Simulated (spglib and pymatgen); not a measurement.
```yaml
crystal:
  lattice:
    - [2.74443, 1.58449, 4.34321]
    - [-2.74443, 1.58449, 4.34321]
    - [0.00000, -3.16899, 4.34321]
  atoms:
    - { symbol: Er, position: [0.62376, 0.62376, 0.62376] }
    - { symbol: Er, position: [0.37624, 0.37624, 0.37624] }
    - { symbol: Al, position: [0.00000, 0.50000, 0.00000] }
    - { symbol: Al, position: [0.00000, 0.00000, 0.50000] }
    - { symbol: Al, position: [0.50000, 0.00000, 0.00000] }
    - { symbol: Cu, position: [0.00000, 0.00000, 0.00000] }
```

Give it as an XYZ file.


```xyz
6
Lattice="2.7444 1.5845 4.3432 -2.7444 1.5845 4.3432 0.0000 -3.1690 4.3432" Properties=species:S:1:pos:R:3 pbc="T T T"
Er     0.0000     0.0000     8.1274
Er     0.0000     0.0000     4.9022
Al     1.3722     2.3767     6.5148
Al     0.0000    -1.5845     2.1716
Al    -1.3722    -0.7922    10.8580
Cu     2.7444     1.5845     4.3432
```

Coordinates from mp-1225048 of the Materials Project (computed, not measured). Worked out with spglib and pymatgen to 0.01 Å.
